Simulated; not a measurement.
A set of related cells and their volume per atom.

Cell A: CaC2 (I4/mmm), 3 atoms in the cell; this is a cell whose start was taken from, or built on, an entry of a structure database, and that this text hasn't matched to a measured one, k-point mesh 10×10×10 on the run's own vectors.
```yaml
crystal:
  lattice:
    - [3.88911, 0.00000, 0.00000]
    - [0.00000, 3.88911, 0.00000]
    - [-1.94456, -1.94456, 3.19471]
  atoms:
    - { symbol: Ca, position: [0.00000, 0.00000, 0.00000] }
    - { symbol: C, position: [0.59863, 0.59863, 0.19727] }
    - { symbol: C, position: [0.40137, 0.40137, 0.80273] }
```

Cell B: CaC2 (C2/c), 6 atoms in the cell; this is a cell whose start was taken from, or built on, an entry of a structure database, and that this text hasn't matched to a measured one, k-point mesh 10×10×6 on the run's own vectors.
```
CELL_PARAMETERS angstrom
     -3.31054     2.07734     0.00182
     -3.31054    -2.07734     0.00182
     -2.21035     0.00000     7.11083
ATOMIC_POSITIONS crystal
  Ca 0.82255 0.17745 0.75000
  Ca 0.17745 0.82255 0.25000
  C  0.57804 0.86211 0.56141
  C  0.42196 0.13789 0.43859
  C  0.13789 0.42196 0.93859
  C  0.86211 0.57804 0.06141
```

Cell C: CaC2 (C2/m), 6 atoms in the cell; this is a cell whose start was taken from, or built on, an entry of a structure database, and that this text hasn't matched to a measured one, k-point mesh 10×10×6 on the run's own vectors.
```xyz
6
Lattice="0.0000 -3.8395 0.0000 -3.5828 1.9198 -0.0009 2.1649 0.0000 -7.1258" Properties=species:S:1:pos:R:3 pbc="T T T"
Ca    -0.9299     0.0000    -1.7605
Ca    -0.4879    -1.9198    -5.3662
C     -2.0731    -1.9198    -3.1028
C      0.6552     0.0000    -4.0239
C      1.6994    -1.9198    -6.7023
C     -3.1173     0.0000    -0.4244
```

Plane-wave PAW calculations with the program, its default PAW set. Each column's cells are at rest at that level. Cells are local rest points, mostly with their start's symmetry. The meshes named are those of the closing points.

Values (Å³):

```tsv
cell	PBE	r2SCAN (own geometry)
A	16.11	15.93
B	16.30	16.08
C	16.34	16.16
```

With PBE the value is lowest for A and highest for C. With r2SCAN (own geometry) the value is lowest for A and highest for C.
